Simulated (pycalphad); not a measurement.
Computed with pycalphad from the COST 507 light-alloy database (1999), at 1 atm. The data set is of 1999 and partly superseded. Phase fractions are per mole of atoms.

Question: Give the equilibrium state of Sn-65.7Zn (at.%) at 207 °C.

Answer: hcp (Zn), fraction 0.598, with 99.95 Zn at.%; liquid, fraction 0.402, with 14.9 Zn at.%.

Question: Give the equilibrium state of Sn-65.7Zn (at.%) at 67 °C.

Answer: hcp (Zn), fraction 0.656, with >99.99 Zn at.%; bct (Sn), fraction 0.344, with 0.23 Zn at.%.
